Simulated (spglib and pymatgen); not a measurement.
# Sm$_{2}$VFeO$_{6}$: one structure

The cell below is in an arbitrary setting: basis, origin, orientation and order of atoms are not standard.

```yaml
crystal:
  lattice:
    - [-3.16619, -7.08670, -1.25282]
    - [-0.99774, 3.02439, 8.98242]
    - [-1.89195, 8.31083, 7.10314]
  atoms:
    - { symbol: Fe, position: [0.97153, 0.12773, 0.42144] }
    - { symbol: Fe, position: [0.97153, 0.12773, 0.92144] }
    - { symbol: O, position: [0.11777, 0.26231, 0.03502] }
    - { symbol: O, position: [0.82529, 0.05847, 0.24254] }
    - { symbol: O, position: [0.22108, 0.23058, 0.37203] }
    - { symbol: O, position: [0.82529, 0.99315, 0.80786] }
    - { symbol: O, position: [0.61560, 0.63161, 0.86453] }
    - { symbol: O, position: [0.72198, 0.02488, 0.47085] }
    - { symbol: O, position: [0.32746, 0.62385, 0.97835] }
    - { symbol: O, position: [0.22108, 0.63266, 0.46995] }
    - { symbol: O, position: [0.72198, 0.62280, 0.37293] }
    - { symbol: O, position: [0.32746, 0.02581, 0.07639] }
    - { symbol: O, position: [0.61560, 0.22965, 0.76649] }
    - { symbol: O, position: [0.11777, 0.19699, 0.60034] }
    - { symbol: Sm, position: [0.23802, 0.67376, 0.12517] }
    - { symbol: Sm, position: [0.70504, 0.70722, 0.09219] }
    - { symbol: Sm, position: [0.23802, 0.54824, 0.75069] }
    - { symbol: Sm, position: [0.70504, 0.58170, 0.71771] }
    - { symbol: V, position: [0.47153, 0.12773, 0.92144] }
    - { symbol: V, position: [0.47153, 0.12773, 0.42144] }
```

Q: Reduce this cell to its standard setting and name the space group.

A: Monoclinic, point group 2/m, Pearson symbol mP20; the primitive cell holds 20 atoms. Sites, in one of the equivalent choices of origin:

Space group P2₁/c (No. 14); a = 5.435 Å, b = 5.681 Å, c = 9.530 Å, α = γ = 90.00°, β = 124.76°

```tsv
atom	site	symmetry	x	y	z
Sm	4e	1	0.2335	0.0628	0.2502
V	2c	-1	0.0000	0.0000	0.5000
Fe	2b	-1	0.5000	0.5000	0.5000
O	4e	1	0.1441	0.2990	0.4470
O	4e	1	0.7495	0.2990	0.0534
O	4e	1	0.3538	0.4673	0.2518
```

The structure is the DFT-relaxed one (GGA, GGA+U or r2SCAN) of Materials Project entry mp-1219215. (spglib and pymatgen; tolerance 0.01 Å.)
